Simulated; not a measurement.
Isomers of C2H4O2, B3LYP-D3(BJ)/def2-TZVP minima from an xTB search, which can miss the lowest.
Isomer 1, SMILES CC(=O)O (charge 0, multiplicity 1):
```xyz
8

C     -0.95910    -0.09883     0.04083
C      0.47152     0.32179    -0.13195
O      0.85200     1.37722    -0.56485
O      1.32761    -0.65118     0.26645
H     -1.61585     0.70147    -0.28659
H     -1.15041    -0.33689     1.08806
H     -1.15102    -1.00280    -0.53886
H      2.22525    -0.31078     0.12692
```
Isomer 2, SMILES COC=O (charge 0, multiplicity 1):
```xyz
8

C     -1.03613    -0.03655     0.05289
O      0.18981    -0.75929    -0.16681
C      1.31232    -0.03697    -0.08407
O      1.37677     1.13661     0.15284
H     -1.82983    -0.77005    -0.05167
H     -1.14445     0.75678    -0.68539
H     -1.04358     0.40013     1.05061
H      2.17510    -0.69066    -0.26839
```

Cores are frozen in the correlated methods. MP2 and its Hartree–Fock in cc-pVQZ are density fitted.

Codes used: unnamed code (Gaussian orbitals). Each number belongs to the level named beside it.

The energy of isomer 2 above isomer 1 is E(isomer 2) − E(isomer 1). Total energies (hartree):

```json
[
 {"level": "HF/cc-pVTZ", "isomer 2": "-227.8766682", "isomer 1": "-227.9024919"},
 {"level": "MP2/cc-pVTZ", "isomer 2": "-228.6761043", "isomer 1": "-228.7036449"},
 {"level": "HF/cc-pVQZ", "isomer 2": "-227.8936281", "isomer 1": "-227.9195418"},
 {"level": "MP2/cc-pVQZ", "isomer 2": "-228.7510576", "isomer 1": "-228.7791419"},
 {"level": "CCSD(T)/cc-pVTZ", "isomer 2": "-228.7261594", "isomer 1": "-228.7524117"}
]
```

### Question
Work out the energy of isomer 2 above isomer 1 at the basis-set limit: extrapolate the MP2 correlation part as X⁻³, take Hartree–Fock from the larger set, and add the CCSD(T) − MP2 difference of cc-pVTZ.

### Answer

1. Differences (1 hartree = 627.509 kcal/mol): HF/cc-pVTZ 16.205; MP2/cc-pVTZ 17.282; HF/cc-pVQZ 16.261; MP2/cc-pVQZ 17.623; CCSD(T)/cc-pVTZ 16.474.
2. Correlation parts, MP2 less HF: 1.077 in cc-pVTZ (X = 3), 1.362 in cc-pVQZ (X = 4).
3. Limit (4³·(1.362) − 3³·(1.077))/(4³ − 3³) = 1.570; with HF/cc-pVQZ it gives 17.831.
4. CCSD(T) less MP2 in cc-pVTZ: -0.808.
Result: 17.02 kcal/mol, against 17.28 at MP2/cc-pVTZ. It is an estimate of this method's limit, not of the exact value.

The program is a first-principles code.
